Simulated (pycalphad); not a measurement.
An equivalent pycalphad script:

```python
from pycalphad import Database, equilibrium, calculate, variables as v
import numpy as np
db = Database('COST507.tdb')
comps = ['AL', 'TA', 'VA']
phases = ['AL3M_D022', 'AL3TA2_H', 'AL3TA2_L', 'BCC_A2', 'FCC_A1', 'LIQUID', 'SIGMA']
eq = equilibrium(db, comps, phases, {v.X('TA'): 0.672, v.T: np.arange(3050, 499, -75), v.P: 101325, v.N: 1}, output=['HM', 'SM'])
```

Computed with pycalphad from the COST 507 light-alloy database (1999), at 1 atm. No gas phase is included, though pure Al would boil below 3050 K. The database dates from 1999; later assessments differ in places, in temperatures and in the compounds included. Amounts are mole fractions of atoms. Kinetics are ignored, which matters at the lower temperatures.

Results at three of the temperatures:

```
T = 2750.00 K, P = 101325 Pa, N = 1 mol of atoms
G = -226681 J/mol, H = 77759 J/mol, S = 110.71 J/(mol K)  (SER reference)
chemical potentials (J/mol): Al -242997, Ta -218717
phase             fraction      x(Al)      x(Ta)
LIQUID              1.0000     0.3280     0.6720
```

```
T = 1400.00 K, P = 101325 Pa, N = 1 mol of atoms
G = -100590 J/mol, H = 7293 J/mol, S = 77.06 J/(mol K)  (SER reference)
chemical potentials (J/mol): Al -108271, Ta -96841
phase             fraction      x(Al)      x(Ta)
SIGMA               1.0000     0.3280     0.6720
```

```
T = 1325.00 K, P = 101325 Pa, N = 1 mol of atoms
G = -94872 J/mol, H = 5049 J/mol, S = 75.41 J/(mol K)  (SER reference)
chemical potentials (J/mol): Al -103154, Ta -90830
phase             fraction      x(Al)      x(Ta)
SIGMA               1.0000     0.3280     0.6720
```

Changes of the phase set, refined by bisection:

| T (K) | phases above | phases below |
|---|---|---|
| 2410.0 | LIQUID | BCC_A2 + LIQUID |
| 2270.4 | BCC_A2 + LIQUID | LIQUID + SIGMA |
| 2023.4 | LIQUID + SIGMA | SIGMA |

Database names, with the compositions (at.%) that they take in these runs: SIGMA: Ta 67-72 Al 28-33. BCC_A2 is bcc.
